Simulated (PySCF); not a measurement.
Gas-phase reaction: 3 B2H6 + 3 N2H2 → 2 borazine + 6 H2

Computed with PySCF and rigid-rotor harmonic-oscillator thermochemistry at 1 bar. † marks an energy on the PBE0/def2-TZVP geometry and frequencies. CCSD(T) freezes the core. All species are closed-shell singlets. CCSD(T) isn't extrapolated to the basis-set limit.

```csv
level,"ΔH°(298 K), kJ"
BLYP/def2-TZVP†,?
CCSD(T)/def2-SVP†,-1712
HF/def2-TZVP†,?
PBE/def2-TZVP†,-1611
r2SCAN/def2-TZVP†,-1714
```

Task: Fill in the missing entries.

Result: 
- BLYP/def2-TZVP†, ΔH°(298 K), kJ: -1644
- HF/def2-TZVP†, ΔH°(298 K), kJ: -1774
